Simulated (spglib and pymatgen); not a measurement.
Space group Cmmm (No. 65); a = 8.1004 Å, b = 8.6170 Å, c = 3.6037 Å, α = β = γ = 90.00°

| atom | site | symmetry | x | y | z |
|---|---|---|---|---|---|
| Os | 2a | mmm | 0.0000 | 0.0000 | 0.0000 |
| Cl | 4g | 2mm | 0.2797 | 0.0000 | 0.0000 |
| Cl | 4j | m2m | 0.5000 | 0.3185 | 0.5000 |

All Cl atoms are moved by 0.15 Å along [110], the rest is kept.

Task: Give the symmetry of the changed crystal and its independent sites.

Result: Monoclinic, point group m (order 2, from 8), Pearson symbol mP5. Geometry alone; nothing is said of energy. Sites in one of the equivalent settings:

Space group Pm (No. 6); a = c = 5.9133 Å, b = 3.6037 Å, α = γ = 90.00°, β = 93.54°

| atom | site | symmetry | x | y | z |
|---|---|---|---|---|---|
| Os | 1a | m | 0.0000 | 0.0000 | 0.0000 |
| Cl | 1a | m | 0.6950 | 0.0000 | 0.7203 |
| Cl | 1a | m | 0.2543 | 0.0000 | 0.2797 |
| Cl | 1b | m | 0.1562 | 0.5000 | 0.8184 |
| Cl | 1b | m | 0.7931 | 0.5000 | 0.1815 |

Structure: Materials Project mp-571035, relaxed with DFT. Worked out with spglib and pymatgen to 0.01 Å.
